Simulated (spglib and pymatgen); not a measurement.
## Eu in Cmcm

Space group Cmcm (No. 63); a = 3.8229 Å, b = 6.7574 Å, c = 6.4195 Å, α = β = γ = 90.00°

| atom | site | symmetry | x | y | z |
|---|---|---|---|---|---|
| Eu | 4c | m2m | 0.0000 | 0.1504 | 0.2500 |

Generate every atomic position in the conventional cell.

4 atoms, in fractional coordinates:

```
atom       x       y       z
----  ------  ------  ------
Eu    0.0000  0.1504  0.2500
Eu    0.0000  0.8496  0.7500
Eu    0.5000  0.3496  0.7500
Eu    0.5000  0.6504  0.2500
```

Structure: Materials Project mp-1057315, relaxed with DFT. Worked out with spglib and pymatgen to 0.01 Å.
